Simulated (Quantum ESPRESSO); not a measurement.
**One base run on Ga (Cmce, 4 atoms in the cell) and variants with one or two settings moved**

```yaml
crystal:
  lattice:
    - [2.25503, -3.86585, 0.00000]
    - [2.25503, 3.86585, 0.00000]
    - [0.00000, 0.00000, 4.63568]
  atoms:
    - { symbol: Ga, position: [0.65570, 0.34430, 0.41540] }
    - { symbol: Ga, position: [0.34430, 0.65570, 0.58460] }
    - { symbol: Ga, position: [0.84430, 0.15570, 0.91540] }
    - { symbol: Ga, position: [0.15570, 0.84430, 0.08460] }
```

Base run A: PBE, PSlibrary ultrasoft (PBE) pseudopotentials (Quantum ESPRESSO 7.5), self-consistent single point.

Its settings: ecutwfc = 70 Ry; ecutrho = 420 Ry; occupations = smearing; smearing = fermi-dirac; degauss = 0.0073499 Ry; potentials = {Ga: Ga.pbe-dn-rrkjus_psl.1.0.0.UPF}; K_POINTS = automatic 5 5 4 0 0 0; conv_thr = 1e-11 Ry.

The starting cell comes from a database of computed structures (which also holds hypothetical and non-ambient phases and stackings), without a prior relaxation at this level. Its lattice was rescaled by a random factor within 2.5 % of one. Without a gap this mesh is coarse (it stands for a supercell whose shortest vector is 19 Å).

ΔF is the free energy per atom less that of run A. A dash stands where there is no value to compare (another energy zero or no entropy term, no result, no spin, no clean gap, or a mesh too coarse for one). Absolute energies have different zeros for different potentials, functionals, Hubbard and dispersion terms and are not compared across them.

Runs:
- B: ecutwfc: 70 Ry → 35 Ry; ecutrho: 420 Ry → 210 Ry
- C: lattice scaled by 1.03
- D: degauss: 0.0073499 Ry → 0.0147 Ry
- E: smearing: fermi-dirac → marzari-vanderbilt; degauss: 0.0073499 Ry → 0.0147 Ry
- F: pseudopotentials: {Ga: Ga.pbe-dn-rrkjus_psl.1.0.0.UPF} → {Ga: Ga.pbe-dn-kjpaw_psl.1.0.0.UPF}
- G: conv_thr: 1e-11 Ry → 0.0001 Ry

```tsv
run	ΔF (meV/atom)	pressure (GPa)	largest force (eV/Å)	rough core time (s)
A	0.00	0.04	0.050	400
B	224.4	0.23	0.071	60
C	20.5	-3.54	0.086	400
D	-9.9	0.19	0.050	500
E	3.0	0.06	0.044	500
F	–	-0.05	0.056	400
G	0.09	-0.20	0.085	100
```

Run F against A: The pressure moves little (0.04 to -0.05 GPa) and the largest force goes from 0.050 to 0.056 eV/Å.

Run B against A: The free energy rises by 224 meV/atom, the pressure goes from 0.04 to 0.23 GPa and the largest force goes from 0.050 to 0.071 eV/Å.
